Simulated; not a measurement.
Input and output of a self-consistent single point for K₃NaS₂ (P-6m2, 6 atoms in the cell) (unnamed code).

Method: PBE0, default PAW files made with PBE (plane waves; the unnamed code).

```yaml
crystal:
  lattice:
    - [5.19796, 0.00000, 0.00000]
    - [-2.59898, 4.50157, 0.00000]
    - [0.00000, 0.00000, 7.52256]
  atoms:
    - { symbol: K, position: [0.66667, 0.33333, 0.74770] }
    - { symbol: K, position: [0.66667, 0.33333, 0.25230] }
    - { symbol: K, position: [0.33333, 0.66667, 0.00000] }
    - { symbol: Na, position: [0.00000, 0.00000, 0.50000] }
    - { symbol: S, position: [0.33333, 0.66667, 0.50000] }
    - { symbol: S, position: [0.00000, 0.00000, 0.00000] }
```

Reference input (self-consistent single point, DFT, PBE0, plane waves, default PAW files made with PBE): basis.ecutwfc = 30.9 Ry; kpoints.mp_grid.grid = 5 5 3; hamiltonian.xc = pbe0; hamiltonian.pseudopotentials = {kind: paw} (the program's default PAW files); scf.occupations.method = fixed. This run's input differs from it in these lines:

Input for the unnamed code:
```diff
@@ -17,3 +17,3 @@
   mp_grid:
-    grid: [5, 5, 3]
+    grid: [3, 3, 2]
 hamiltonian:
```

The program printed (abridged):

```
   [... inner SCF lines left out ...]
SCF 1 stopped early in 3 iterations: F = -7909.751402 eV  dr2 = 4.79e-5
Functional: x = 0.75 pbe(κ = 0.804, μ = 0.2195149727645171) + 0.25 exact, c = pbe(β = 0.06672455060314922)
Exchange kernel: α = 0.2500, full range, Wigner–Seitz truncation, v(0) = 7429.8045 eV·Å³, q-mesh 3×3×2, nearest image of the exchange supercell L = 15.05 Å, …
SCF 2 stopped early in 6 iterations: F = -7915.088956 eV  dr2 = 3.38e-6
hybrid outer 1: dexx = +1.301e-2 eV, tail = 2.20e-5 eV
Exchange kernel: α = 0.2500, full range, Wigner–Seitz truncation, v(0) = 7429.8045 eV·Å³, q-mesh 3×3×2, nearest image of the exchange supercell L = 15.05 Å, …
SCF 3 converged in 5 iterations: F = -7915.089013 eV  dr2 = 1.21e-9
hybrid outer 2: dexx = +7.605e-7 eV, tail = 1.44e-8 eV, Δε = 2.85e-3 eV (about 8.00e-5 eV left of the loop's levels), ΔF = 1.04e-4 eV/Å (tail 9.79e-5)
the search or the solves at the SCF's close seem to have found levels that the self-consistency loop had missed (the run counts 1) …
hybrid SCF converged: 2 outer / 11 inner (+3 warm-up), last move |dexx| = 7.61e-7 eV, tail = 1.44e-8 eV
Stability not checked (fock_operator)
Free energy (F): -7915.089013 eV
Frozen-core exchange: fock
Internal energy: -7915.089013 eV  (E = F + TS)
E sigma→0 (E₀):  -7915.089013 eV
Fermi energy:    2.457309 eV
--- Forces (eV/Å), atoms counted from 1 ---
   [... lines left out ...]
  atom   6  S      0.00000000    -0.00000000     0.00000000
--- Stress (GPa, compression-positive) ---
       -2.069693      -0.000000      -0.000000
       -0.000000      -2.069693       0.000000
       -0.000000       0.000000      -0.954967
  P = ⅓ Tr σ = -1.6981 GPa (-16.981 kbar)
  The stress holds the Pulay correction. Without it, at fixed plane waves, as pw.x and ABINIT print it: P = -1.7052 GPa
```

The run converged, with 14 iterations in all over 3 SCF loops. Against the reference run the free energy goes up by 1.2 meV/atom, the pressure stays at -1.70 GPa, the largest force hardly changes (0.008 to 0.006 eV/Å) and the gap on the mesh goes from 3.300 to 3.316 eV.

The starting cell comes from a database of computed structures (which also holds hypothetical and non-ambient phases and stackings), without a prior relaxation at this level. Its lattice was rescaled by a random factor within 2.5 % of one. The unnamed code's pressure includes its estimate of the finite-basis (Pulay) stress.

Cost on one core of a shared machine: roughly 50 s.
